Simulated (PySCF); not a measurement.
Gas-phase reaction: 5 ethylsilane ⇌ vinylsilane + 4 C2H6 + 2 Si2H5

Method: PySCF energies plus ideal-gas RRHO corrections (1 bar). † marks an energy on the PBE0/def2-TZVP geometry and frequencies; other levels use their own. MP2 and CCSD(T) freeze the core. Open shells (unrestricted): Si2H5 (multiplicity 2); the rest are closed-shell singlets. Si2H5: computed as isolated molecules; such fragments, hydroxides, amides, oligomers or adducts are transient or little studied in the gas. MP2 isn't extrapolated to the basis-set limit; its ΔH°(298 K) is 391.0 kJ in def2-SVP and 413.6 kJ in def2-TZVPP. CCSD(T) isn't extrapolated to the basis-set limit; its ΔH°(298 K) is 362.0 kJ in def2-SVP and 382.6 kJ in def2-TZVPP. The harmonic model lacks anharmonicity and excited electronic states, which grow with temperature; levels with a mode under 35 cm⁻¹ are left out. Internal rotation in ethylsilane, vinylsilane, C2H6, Si2H5 is treated as a harmonic vibration of one conformer, which makes the entropy rough.

| level | ΔE electronic, kJ | ΔH°(298 K), kJ | ΔS°(298 K), J/K | ΔG°(1600 K), kJ |
|---|---|---|---|---|
| BLYP/def2-TZVP† | 307 | 303 | 290 | -133 |
| CCSD(T)/def2-SVP† | 365 | 362 | 290 | -74 |
| CCSD(T)/def2-TZVPP† | 386 | 383 | 290 | -53 |
| MP2/def2-SVP† | 394 | 391 | 290 | -45 |
| PBE/def2-TZVP† | 341 | 337 | 290 | -99 |
| PBE0/def2-QZVP† | 363 | 360 | 290 | -76 |
| PBE0/def2-SVP† | 371 | 368 | 290 | -68 |
| PBE0/def2-TZVP | 362 | 359 | 290 | -77 |
| r2SCAN/def2-TZVP† | 360 | 356 | 290 | -79 |
| LDA/def2-TZVP† | 443 | 440 | 290 | 4 |
| ωB97M-V/def2-TZVP† | 419 | 415 | 290 | -21 |
ΔH° is lowest at BLYP/def2-TZVP† and highest at LDA/def2-TZVP†. No reference value is set beside these.
